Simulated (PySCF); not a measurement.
H2FSb, singlet, geometry from GFN2-xTB (core potentials on Sb). Base run: HF/def2-SVP (PySCF).

PySCF was given this input:
```python
from pyscf import gto, scf, solvent

mol = gto.M(
    atom='''
Sb   -0.128181   -0.178701    0.195655
H     0.436967   -1.377825   -0.858305
H    -1.464008    0.021109   -0.825993
F     0.840475    1.163384   -0.921565
''',
    basis='def2-svp',
    ecp={'Sb': 'def2-svp'},
    charge=0,
    spin=0,
    verbose=4,
)

mf = scf.RHF(mol)
mf.kernel()
```

Variants of this job, named by their change:

```
change                                                   ΔE vs base (kJ/mol)  dipole (D)  HOMO-LUMO gap (eV)
-------------------------------------------------------  -------------------  ----------  ------------------
base                                                                    0.00        3.71               12.00
model = COSMO; solvent = n-hexane                                        [?]         [?]               12.03
model = IEF-PCM; solvent = acetonitrile                                -29.4        4.46               12.07
model = SS(V)PE; solvent = n-hexane                                   -11.15        3.99               12.02
model = IEF-PCM; solvent = methanol                                    -29.3        4.46               12.07
model = IEF-PCM; solvent = n-hexane; vdw_scale = 1.0                     [?]         [?]               12.03
model = C-PCM; solvent = n-hexane                                     -13.32        4.04               12.04
model = ddCOSMO; solvent = n-hexane                                   -12.99        4.03               12.04
model = IEF-PCM; solvent = n-hexane; lebedev_order = 11               -11.19        3.99               12.02
model = IEF-PCM; solvent = n-hexane; lebedev_order = 41               -11.16        3.99               12.02
model = IEF-PCM; solvent = n-hexane; vdw_scale = 1.1                     [?]         [?]               12.03
model = IEF-PCM; solvent = n-hexane; r_probe = 0.5                     -5.52        3.88               12.01
```

Problem. Complete the blanks.

Solution. 
- model = COSMO; solvent = n-hexane, ΔE vs base (kJ/mol): -10.38
- model = COSMO; solvent = n-hexane, dipole (D): 3.97
- model = IEF-PCM; solvent = n-hexane; vdw_scale = 1.0, ΔE vs base (kJ/mol): -22.39
- model = IEF-PCM; solvent = n-hexane; vdw_scale = 1.0, dipole (D): 4.14
- model = IEF-PCM; solvent = n-hexane; vdw_scale = 1.1, ΔE vs base (kJ/mol): -15.36
- model = IEF-PCM; solvent = n-hexane; vdw_scale = 1.1, dipole (D): 4.05

The base is the gas phase, so ΔE is the electrostatic part of solvation at a fixed geometry, without cavity and dispersion terms.
